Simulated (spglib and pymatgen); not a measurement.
**KH4O2F: one structure**

This cell was written in a non-standard basis with a shifted origin.

```xyz
16
Lattice="-4.1265 0.0000 -8.8560 0.0000 -5.1936 -8.8560 0.0000 -5.1936 0.0000" Properties=species:S:1:pos:R:3 pbc="T T T"
F     -0.9348    -8.2421    -8.5161
F     -0.9348    -2.0885    -4.0881
H     -3.7815    -7.2470   -16.7599
H     -3.7815    -3.0836   -12.3319
H     -0.9348    -3.2917    -5.4007
H     -0.9348    -1.3951    -2.4860
H     -0.9348    -7.0388    -9.8287
H     -0.9348    -3.7419    -6.9140
H     -2.2146    -2.0534    -7.9040
H     -2.2146    -8.2772   -12.3319
K     -2.9981    -5.7276   -13.9270
K     -2.9981    -4.6029    -9.4990
O     -2.9981    -1.5149    -7.6258
O     -0.9348    -6.2450   -10.4170
O     -0.9348    -4.0855    -5.9890
O     -2.9981    -3.6221   -12.0538
```

Task: Determine the space group and list the independent atoms.

Result: Orthorhombic, point group mm2, Pearson symbol oP16; the primitive cell holds 16 atoms. Sites, in one of the equivalent choices of origin:

Space group Pmc2₁ (No. 26); a = 4.1265 Å, b = 5.1936 Å, c = 8.8560 Å, α = 90.00°, β = 90.00°, γ = 90.00°

```tsv
atom	site	symmetry	x	y	z
K	2b	m..	0.5000	0.6083	0.5000
H	4c	1	0.3101	0.0992	0.6801
H	2a	m..	0.0000	0.2259	0.2918
H	2a	m..	0.0000	0.1393	0.4627
O	2b	m..	0.5000	0.2029	0.7115
O	2a	m..	0.0000	0.2921	0.3963
F	2a	m..	0.0000	0.0924	0.1109
```

Coordinates from mp-983327 of the Materials Project (computed, not measured). Worked out with spglib and pymatgen to 0.01 Å.
